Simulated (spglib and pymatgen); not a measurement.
Space group P-62m (No. 189); a = b = 7.2043 Å, c = 4.3087 Å, α = β = 90.00°, γ = 120.00°

| atom | site | symmetry | x | y | z |
|---|---|---|---|---|---|
| Li | 3g | m2m | 0.7679 | 0.7679 | 0.5000 |
| Sm | 3f | m2m | 0.0000 | 0.5795 | 0.0000 |
| Ge | 2d | -6.. | 0.3333 | 0.6667 | 0.5000 |
| Ge | 1a | -62m | 0.0000 | 0.0000 | 0.0000 |

Problem. Do the factor-group analysis of the Γ-point phonons.

Solution. Point group -6m2, 9 atoms in the primitive cell, 27 modes. Γ = 2A1' + 2A2' + 7E' + A1'' + 4A2'' + 2E''. Acoustic: E' + A2''. IR active: 6E' + 3A2''. Raman active: 2A1' + 6E' + 2E''. Silent: 2A2' + A1''. (Labels as in phonopy's character tables, standard setting.)

The structure is the DFT-relaxed one (GGA, GGA+U or r2SCAN) of Materials Project entry mp-15822. By spglib and pymatgen, symprec 0.01 Å.
